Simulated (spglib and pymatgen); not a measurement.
Yb2InGe2 in P4/mbm

Space group P4/mbm (No. 127); a = 7.3372 Å, b = 7.3372 Å, c = 4.4200 Å, α = 90.00°, β = 90.00°, γ = 90.00°

| atom | site | symmetry | x | y | z |
|---|---|---|---|---|---|
| Yb | 4h | m.2m | 0.1739 | 0.3261 | 0.5000 |
| In | 2a | 4/m.. | 0.0000 | 0.0000 | 0.0000 |
| Ge | 4g | m.2m | 0.3778 | 0.1222 | 0.0000 |

Task: How many optical modes are there at Γ, of which symmetry, and which show in IR and Raman spectra?

Result: Point group 4/mmm, 10 atoms in the primitive cell, 30 modes. Γ = 2A1g + 2A2g + 2B1g + 2B2g + 2Eg + A1u + 3A2u + 2B1u + 6Eu. Acoustic: A2u + Eu. IR active: 2A2u + 5Eu. Raman active: 2A1g + 2B1g + 2B2g + 2Eg. Silent: 2A2g + A1u + 2B1u. (Labels as in phonopy's character tables, standard setting.)

Task: Which tensor components does the point group allow?

Result: 
```
Quantity                                                                               Result
------------------------  -------------------------------------------------------------------
Point group                                                                             4/mmm
Centre of inversion                                                                       yes
Chiral (Sohncke) group                                                                     no
Spontaneous polarisation                                                            forbidden
Dielectric tensor                                       2 independent; non-zero ε11, ε22, ε33
Piezoelectric tensor                                                                 all zero
Elastic tensor            6 independent; non-zero C11, C12, C13, C22, C23, C33, C44, C55, C66
```

(Cartesian frame: a along x, b in the xy plane; Voigt indices.)

The structure is the DFT-relaxed one (GGA, GGA+U or r2SCAN) of Materials Project entry mp-20591. By spglib and pymatgen, symprec 0.01 Å.
